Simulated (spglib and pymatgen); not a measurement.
```
La5NiPb3
1.0
    9.64884     0.00000     0.00000
   -4.82442     8.35614     0.00000
    0.00000     0.00000     7.19515
La Ni Pb
10 2 6
Cartesian
 -3.67534   6.36588   5.39636
 -1.14908   1.99027   1.79879
  2.29816   0.00000   1.79879
  7.35068   0.00000   5.39636
  1.14908   1.99027   5.39636
  3.67534   6.36588   1.79879
  4.82442   2.78538   3.59757
  0.00000   5.57076   3.59757
  0.00000   5.57076   0.00000
  4.82442   2.78538   0.00000
  0.00000   0.00000   3.59757
  0.00000   0.00000   0.00000
 -1.93956   3.35942   5.39636
 -2.88486   4.99672   1.79879
  5.76972   0.00000   1.79879
  3.87912   0.00000   5.39636
  2.88486   4.99672   5.39636
  1.93956   3.35942   1.79879
```

### Question
Give the reciprocal lattice vectors (with 2π) and the volume of the Brillouin zone.

### Answer
rows in 1/Å:
```
0.6512  0.3760  0.0000
0.0000  0.7519  0.0000
0.0000  0.0000  0.8733
```

Zone volume 0.4276 Å⁻³.

### Question
Reduce the Γ-centred 3×3×3 Monkhorst–Pack mesh by symmetry and time reversal: how many points are left?

### Answer
6 of 27.

The structure is the DFT-relaxed one (GGA, GGA+U or r2SCAN) of Materials Project entry mp-542804. Worked out with spglib and pymatgen to 0.01 Å.
